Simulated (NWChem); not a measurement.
Molecule: C3H4F2Si; SMILES FC1(F)C=C[SiH2]1

```xyz
10

F     -0.1712    -1.4388     1.0990
C     -0.0054    -0.6323     0.0000
F     -0.1712    -1.4388    -1.0990
C      1.3189     0.1007     0.0000
C      1.0166     1.4159     0.0000
Si    -0.8370     1.1224     0.0000
H      2.2952    -0.3871     0.0000
H      1.7285     2.2348     0.0000
H     -1.6031     1.5160    -1.2137
H     -1.6031     1.5160     1.2137
```
Atoms are numbered in this order, from 1.

Computed with NWChem. All runs use the structure optimised with B3LYP/6-31G* (spherical d).

For level B3LYP/pcseg-1:

```
Property                     Value
---------------------------  -----
highest occupied level (eV)  -8.09
dipole (D)                    2.52
```

Question: What are these values for level B3LYP/def2-SVP?

Answer: The highest occupied level (eV) comes out as -7.88. The dipole (D) is 2.34.
